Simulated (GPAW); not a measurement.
# Work function of W2NO2 MXene monolayer at several levels, part 2 of 2

Aim: the work function of both faces of W2NO2 MXene monolayer, and its spread over functionals and bases.

GPAW 26.7.0; GPAW, PAW setups; layer in a repeated cell with vacuum, relaxation of atoms and in-plane cell (the session's first sound run).

So far, upper work function (eV): step 3 (the slab's potential, PBE, GPAW) 6.97; step 4 (self-consistent run: xc = "revPBE") 6.83; step 5 (self-consistent run: xc = "vdW-DF2", GPAW, PAW setups, GPAW) 7.54; step 6 (self-consistent run: xc = "RPBE") 6.83; step 7 (OptPBE vdW: xc = "optPBE-vdW", GPAW, PAW setups, GPAW) 7.28.

## Step 8: Self-consistent run: xc = "LDA"

Level of this step: GPAW, PAW setups; slab in vacuum (GPAW).

The same geometry under LDA, to see how far the functional moves the levels against the vacuum.

File run.py:

```python
import json
import numpy as np
from ase import Atoms
from gpaw import GPAW, PW

slab = Atoms(
    ['O', 'W', 'N', 'W', 'O'],
    positions=[
        [0.00000, 1.61512, 9.00000],
        [1.39873, 0.80756, 10.27719],
        [-0.00000, 0.00000, 11.78557],
        [0.00000, 1.61512, 13.29396],
        [1.39873, 0.80756, 14.57114]],
    cell=[[2.79748, 0.0, 0.0], [-1.39873, 2.42268, 0.0], [0.0, 0.0, 23.5711]],
    pbc=[True, True, False])

slab.calc = GPAW(mode=PW(500), xc='LDA', kpts={'size': (12, 12, 1), 'gamma': True},
                 occupations={'name': 'fermi-dirac', 'width': 0.05}, nbands='160%',
                 convergence={'density': 1e-05}, maxiter=200,
                 poissonsolver={'dipolelayer': 'xy'},
                 symmetry={'tolerance': 1e-3}, txt='slab.txt')
result = {}
energy = slab.get_potential_energy()
fermi = slab.calc.get_fermi_level()
v = slab.calc.get_electrostatic_potential().mean((0, 1)) - fermi
n = slab.calc.get_pseudo_density().mean((0, 1))
L = slab.cell[2, 2]
z = np.arange(len(v)) * L / len(v)
low, high = slab.positions[:, 2].min(), slab.positions[:, 2].max()
below, above = np.interp([low - 6.8, high + 6.8], z, v)
slopes = [np.interp(x, z, np.gradient(v, z)) for x in (low - 6.8, high + 6.8)]
eps = np.array([[slab.calc.get_eigenvalues(k, s) for k in range(len(slab.calc.get_ibz_k_points()))]
                for s in range(slab.calc.get_number_of_spins())]) - fermi
top, bottom = eps[eps < 0].max(), eps[eps > 0].min()
dipole = slab.get_dipole_moment()[2]
print(f'energy {energy:.4f} eV, Fermi level {fermi:.4f} eV, dipole {dipole:.5f} e A')
print(f'potential 6.8 A off the faces, from the Fermi level: lower {below:.4f} eV, upper {above:.4f} eV')
print(f'slope of the potential there: lower {slopes[0]:.5f}, upper {slopes[1]:.5f} eV/A')
print(f'nearest levels on the mesh: {top:.4f} and {bottom:.4f} eV')
print('magnetic moment', round(slab.get_magnetic_moment(), 3))
result.update(energy=energy, fermi=fermi, dipole=dipole, below=below, above=above, slopes=slopes, edges=[top, bottom],
              z=z.tolist(), v=v.tolist(), n=n.tolist(), positions=slab.positions.tolist(),
              forces=slab.get_forces(apply_constraint=False).tolist(), moments=slab.get_magnetic_moments().tolist())
json.dump(result, open('result.json', 'w'))
```

The run is started by

```sh
> OMP_NUM_THREADS=1 OPENBLAS_NUM_THREADS=1 python run.py
```

The log of the run:

```text
energy -50.2878 eV, Fermi level -1.2173 eV, dipole 0.00083 e A
potential 6.8 A off the faces, from the Fermi level: lower 7.3574 eV, upper 7.3388 eV
slope of the potential there: lower -0.00125, upper 0.00125 eV/A
nearest levels on the mesh: -0.0113 and 0.0062 eV
magnetic moment 0.0
```

The job ended after 81 s (1 thread of Intel Xeon Platinum 8259CL at 2.50GHz (Skylake/Cascade Lake), shared host; peak memory 0.24 GiB).

This step gave:

```
levels nearest the Fermi level on the mesh : -0.01130, 0.006236 eV from the Fermi level
upper work function                        : 7.339 eV
lower work function                        : 7.357 eV
```

The electrostatic potential energy of an electron (without an applied field's), less the Fermi level, planar mean oscillates, so the rows of the table below give means over windows of 1.89 Å about each position, cut where the curve ends. Its maxima inside the range that stand out by 2 % of the span (Å: eV): 9.4: -8.58, 11.3: -5.85, 12.3: -5.85, 14.1: -8.59. Its minima: 9.1: -12.3, 10.3: -31.9, 11.8: -14.7, 13.3: -31.9, 14.5: -12.4.

Table of electrostatic potential energy of an electron (without an applied field's), less the Fermi level, planar mean by z; means over each step:

| z (Å) | electrostatic potential energy of an electron (without an applied field's), less the Fermi level, planar mean (eV) |
| --- | --- |
| 0.94 | 7.36 |
| 2.83 | 7.36 |
| 4.73 | 7.35 |
| 6.62 | 7.33 |
| 8.51 | -0.664 |
| 10.40 | -18.7 |
| 12.29 | -13.5 |
| 14.18 | -13.7 |
| 16.07 | 6.79 |
| 17.96 | 7.33 |
| 19.85 | 7.34 |
| 21.74 | 7.34 |

The upper face's work function is 7.339 eV, against 6.969 eV in the first plane-wave PBE run at this geometry.

## Step 9: Real-space grid: mode = "fd"

A real-space grid is a second complete basis, so it checks the plane-wave result.

Edit run.py of step 8 so:

```diff
@@ -3,3 +3,3 @@
 from ase import Atoms
-from gpaw import GPAW, PW
+from gpaw import GPAW
 
@@ -16,3 +16,3 @@
 
-slab.calc = GPAW(mode=PW(500), xc='LDA', kpts={'size': (12, 12, 1), 'gamma': True},
+slab.calc = GPAW(mode='fd', h=0.18, xc='PBE', kpts={'size': (12, 12, 1), 'gamma': True},
                  occupations={'name': 'fermi-dirac', 'width': 0.05}, nbands='160%',
```

The log of the run:

```text
energy -47.0220 eV, Fermi level -6.9900 eV, dipole 0.00077 e A
potential 6.8 A off the faces, from the Fermi level: lower 6.9993 eV, upper 6.9807 eV
slope of the potential there: lower -0.00000, upper -0.00000 eV/A
nearest levels on the mesh: -0.0307 and 0.0029 eV
magnetic moment 0.0
```

It took 2.9 min on 1 thread; peak memory 0.48 GiB.

Numbers from this step:

```yaml
dipole_along_the_normal: 7.71e-4 e·Å
levels_nearest_the_fermi_level_on_the_mesh: -0.03075, 0.002882 eV from the Fermi level
upper_work_function: 6.981 eV
lower_work_function: 6.999 eV
```

The upper face's work function is 6.981 eV, against 6.969 eV in the first plane-wave PBE run at this geometry.

## Step 10: Atomic orbitals: mode = "lcao"

Atom-centred orbitals end a few angstrom from the surface, which tests how much the density's tail matters.

Edit run.py of step 9 so:

```diff
@@ -16,4 +16,4 @@
 
-slab.calc = GPAW(mode='fd', h=0.18, xc='PBE', kpts={'size': (12, 12, 1), 'gamma': True},
-                 occupations={'name': 'fermi-dirac', 'width': 0.05}, nbands='160%',
+slab.calc = GPAW(mode='lcao', basis='dzp', h=0.18, xc='PBE', kpts={'size': (12, 12, 1), 'gamma': True},
+                 occupations={'name': 'fermi-dirac', 'width': 0.05}, nbands='120%',
                  convergence={'density': 1e-05}, maxiter=200,
```

The log of the run:

```text
energy -42.9170 eV, Fermi level -7.2401 eV, dipole 0.00077 e A
potential 6.8 A off the faces, from the Fermi level: lower 7.2494 eV, upper 7.2308 eV
slope of the potential there: lower -0.00000, upper -0.00000 eV/A
nearest levels on the mesh: -0.0024 and 0.0092 eV
magnetic moment 0.0
```

It took 6.3 min on 1 thread; peak memory 0.27 GiB.

Numbers from this step:

| Item | Value |
| --- | --- |
| dipole along the normal | 7.72e-4 e·Å |
| levels nearest the Fermi level on the mesh | -0.002351, 0.009162 eV from the Fermi level |
| upper work function | 7.231 eV |
| lower work function | 7.249 eV |

The upper face's work function is 7.231 eV, against 6.969 eV in the first plane-wave PBE run at this geometry.

## Step 11: Cost and result by level

Times are for 1 thread of Intel Xeon Platinum 8259CL at 2.50GHz (Skylake/Cascade Lake), shared host. The series side by side:

| no. | run | upper work function (eV) | lower work function (eV) | time | memory (GiB) |
| --- | --- | --- | --- | --- | --- |
| 1 | pw | 6.969 | 6.988 | 88 s | 0.24 |
| 2 | revPBE | 6.831 | 6.850 | 79 s | 0.24 |
| 3 | vdW DF2 | 7.543 | 7.562 | 1.8 min | 0.38 |
| 4 | RPBE | 6.828 | 6.847 | 90 s | 0.24 |
| 5 | optPBE vdW | 7.277 | 7.296 | 99 s | 0.39 |
| 6 | LDA | 7.339 | 7.357 | 81 s | 0.24 |
| 7 | fd | 6.981 | 6.999 | 2.9 min | 0.48 |
| 8 | lcao | 7.231 | 7.249 | 6.3 min | 0.27 |

## Step 12: Side by side

Results and costs are gathered.

This step: comparison of work functions, dipole and cost (GPAW 26.7.0).

Ladder, by row:

| step | code | work function, upper (eV) | work function, lower (eV) | dipole (e Å) | wall time (s) | peak memory (GiB) | threads |
| --- | --- | --- | --- | --- | --- | --- | --- |
| pw | GPAW | 6.969 | 6.988 | 8.26e-4 | 87.64 | 0.24 | 1 |
| revPBE | GPAW | 6.831 | 6.85 | 8.26e-4 | 79.16 | 0.24 | 1 |
| vdW-DF2 | GPAW | 7.543 | 7.562 | 8.27e-4 | 106.3 | 0.38 | 1 |
| RPBE | GPAW | 6.828 | 6.846 | 8.26e-4 | 89.61 | 0.24 | 1 |
| optPBE-vdW | GPAW | 7.277 | 7.296 | 8.26e-4 | 99.1 | 0.39 | 1 |
| LDA | GPAW | 7.339 | 7.357 | 8.26e-4 | 81.16 | 0.24 | 1 |
| fd | GPAW | 6.981 | 6.999 | 7.71e-4 | 175 | 0.48 | 1 |
| lcao | GPAW | 7.231 | 7.249 | 7.72e-4 | 377.4 | 0.27 | 1 |

## Step 13: A changed run

One more run, with changed settings.

This step: GPAW, PAW setups; slab in vacuum (GPAW 26.7.0).

Edit run.py of step 10 so:

```diff
@@ -3,3 +3,3 @@
 from ase import Atoms
-from gpaw import GPAW
+from gpaw import GPAW, PW
 
@@ -16,5 +16,5 @@
 
-slab.calc = GPAW(mode='lcao', basis='dzp', h=0.18, xc='PBE', kpts={'size': (12, 12, 1), 'gamma': True},
-                 occupations={'name': 'fermi-dirac', 'width': 0.05}, nbands='120%',
-                 convergence={'density': 1e-05}, maxiter=200,
+slab.calc = GPAW(mode=PW(500), xc='PBE', kpts={'size': (1, 1, 1), 'gamma': True},
+                 occupations={'name': 'fermi-dirac', 'width': 0.05}, nbands='160%',
+                 convergence={'density': 1e-05}, maxiter=100,
                  poissonsolver={'dipolelayer': 'xy'},
```

The log of the run:

```text
energy -30.5273 eV, Fermi level -0.6094 eV, dipole 0.00082 e A
potential 6.8 A off the faces, from the Fermi level: lower 6.8610 eV, upper 6.8424 eV
slope of the potential there: lower -0.00122, upper 0.00122 eV/A
nearest levels on the mesh: -0.0163 and 0.0337 eV
magnetic moment 0.0
```

Run time: 11 s. Hardware: 1 thread; peak memory 0.18 GiB.

The run finished. A setting was moved off its sound value on purpose, so it serves as a test and not as the result.

The fault put into the input: one k-point (kpts = [1, 1]).

Side by side:

| quantity | this run | sound run | difference |
| --- | --- | --- | --- |
| upper work function (eV) | 6.8424 | 6.9694 | -0.127 |
| lower work function (eV) | 6.8610 | 6.9880 | -0.127 |

The two runs differ clearly in the upper work function: 6.84 eV against 6.97 eV.

## Step 14: Summary of results

| Quantity | Value |
| --- | --- |
| work function, upper and lower face | 6.969 and 6.988 eV |
| dipole along the normal | 8.3e-4 e Å |

With plane waves and PBE the work function is 6.97 eV on the upper face and 6.99 eV on the lower. Over the sound runs of the table the upper face's work function spans 6.828 (RPBE) to 7.543 eV (vdW-DF2). Atomic orbitals miss the plane-wave value by 0.26 eV, since they describe the tail of the density in the vacuum poorly. The starting lattice was a guess from atomic radii; the relaxation moved it by -8 %. The small printed dipole stands for a step of -22 meV from the lower to the upper face, and the probes find -19 meV; values this small are near the numerical noise of both. The cell holds an odd number of electrons, so without spin polarisation it must come out metallic and without a moment, whatever its true state. The layer's cell and atoms come from the relaxation; spin-orbit coupling and temperature are left out.

[Logs are printed without paths, hosts, clocks, repeated set-up lines and the standing remarks that a program may print on its own settings, such as how far it seeks lower states.]

[Hosts, paths, dates, database ids (printed as entryN), source tags and the programs' standing remarks are cut or masked in the printed files.]
